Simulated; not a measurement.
Process, species as SMILES: C[Si](F)(F)F [trifluoro(methyl)silane] -> C[Si](F)F + F atom (the F-Si bond at the site shown breaks; other sites are not compared here)
Structures are relaxed separately at B3LYP-D3(BJ)/def2-TZVP. Frequencies are from the program.

Quantity: bond dissociation energy (enthalpy at 298 K, with B3LYP-D3(BJ) rigid-rotor harmonic-oscillator terms), in eV. Correlated levels leave the core frozen unless marked. UHF or UKS for open shells. No spin-orbit coupling. No relativistic terms. CBS marks a two-point X^-3 extrapolation of the correlation energy; Hartree-Fock from the larger set (for Q and 5 zeta extrapolated as (X+1)exp(-9√X)).

CCSD(T)/CBS(cc-pV(Q+d)Z,cc-pV(5+d)Z) gives 7.27 eV.

Q: Another calculation gave 6.82 eV. Which level was it?
A) PBE-QIDH/def2-TZVPD
B) wB97M-V/def2-TZVPD
C) revPBE/def2-TZVPD
D) r2SCAN0/def2-TZVPD

A: D, r2SCAN0/def2-TZVPD. The others give 7.01 (PBE-QIDH), 6.62 (revPBE), 7.14 (wB97M-V) eV.
